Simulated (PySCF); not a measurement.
Gas-phase reaction: 4 BH₂Cl ⇌ 2 BHCl₂ + 2 BH₂ + H₂

Method: PySCF energies (xtb for GFN2) plus ideal-gas RRHO corrections (1 bar). S°(298 K) at PBE0/def2-TZVP differs from the NASA 1993 table for BH₂ (+14 J/mol/K); whether the harmonic model or the table's entry is off was not settled. † marks an energy on the PBE0/def2-TZVP geometry and frequencies; other levels use their own. MP2 and CCSD(T) freeze the core. 6-31G* has spherical d functions here. Open shells (unrestricted): BH₂ (multiplicity 2); the rest are closed-shell singlets. GFN2 has no spin-polarisation term. B3LYP is the form with VWN-RPA correlation. BH₂Cl: computed as isolated molecules; such fragments, hydroxides, amides, oligomers or adducts are transient or little studied in the gas. MP2 isn't extrapolated to the basis-set limit; its ΔH°(298 K) is 447.7 kJ in def2-SVP and 453.4 kJ in def2-TZVPP. CCSD(T) isn't extrapolated to the basis-set limit; its ΔH°(298 K) is 456.3 kJ in def2-SVP and 458.7 kJ in def2-TZVPP. The harmonic model lacks anharmonicity and excited electronic states, which grow with temperature; levels with a mode under 35 cm⁻¹ are left out.

```json
[
 {"level": "B3LYP/6-31G*", "ΔE electronic, kJ": "507", "ΔH°(298 K), kJ": "475", "ΔS°(298 K), J/K": "117", "ΔG°(800 K), kJ": "373"},
 {"level": "B3LYP/def2-TZVP†", "ΔE electronic, kJ": "489", "ΔH°(298 K), kJ": "459", "ΔS°(298 K), J/K": "117", "ΔG°(800 K), kJ": "357"},
 {"level": "BLYP/def2-TZVP†", "ΔE electronic, kJ": "481", "ΔH°(298 K), kJ": "450", "ΔS°(298 K), J/K": "117", "ΔG°(800 K), kJ": "349"},
 {"level": "CCSD(T)/def2-TZVPP†", "ΔE electronic, kJ": "490", "ΔH°(298 K), kJ": "459", "ΔS°(298 K), J/K": "117", "ΔG°(800 K), kJ": "357"},
 {"level": "GFN2-xTB", "ΔE electronic, kJ": "681", "ΔH°(298 K), kJ": "648", "ΔS°(298 K), J/K": "121", "ΔG°(800 K), kJ": "544"},
 {"level": "HF/6-31G*", "ΔE electronic, kJ": "434", "ΔH°(298 K), kJ": "400", "ΔS°(298 K), J/K": "116", "ΔG°(800 K), kJ": "299"},
 {"level": "MP2/def2-TZVPP†", "ΔE electronic, kJ": "484", "ΔH°(298 K), kJ": "453", "ΔS°(298 K), J/K": "117", "ΔG°(800 K), kJ": "352"},
 {"level": "PBE/def2-TZVP†", "ΔE electronic, kJ": "482", "ΔH°(298 K), kJ": "451", "ΔS°(298 K), J/K": "117", "ΔG°(800 K), kJ": "350"},
 {"level": "PBE0/def2-SVP†", "ΔE electronic, kJ": "486", "ΔH°(298 K), kJ": "455", "ΔS°(298 K), J/K": "117", "ΔG°(800 K), kJ": "354"},
 {"level": "ωB97M-V/def2-TZVP†", "ΔE electronic, kJ": "506", "ΔH°(298 K), kJ": "475", "ΔS°(298 K), J/K": "117", "ΔG°(800 K), kJ": "374"}
]
```
ΔH° is lowest at HF/6-31G* and highest at GFN2-xTB. No reference value is set beside these.
